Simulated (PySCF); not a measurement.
SMILES [NH2][In]([NH2])[F] (H₄FInN₂) (PBE0/def2-SVP optimised geometry):

```
8

In    -0.074    -0.258     0.000
F     -0.831    -2.017     0.459
N     -1.453     1.222     0.000
H     -2.399     0.898    -0.189
H     -1.258     2.017    -0.604
N      1.949    -0.258     0.000
H      2.399     0.425    -0.605
H      2.355    -1.172    -0.187
```

Computed with PBE0/def2-TZVP, def2 effective core potentials past Kr in PySCF.

Task: What are the frontier orbital energies and the dipole moment?

Result: HOMO-2 -9.52 eV, HOMO-1 -7.99 eV, HOMO -7.40 eV, LUMO -1.45 eV, LUMO+1 -0.23 eV; dipole moment 3.88 D.
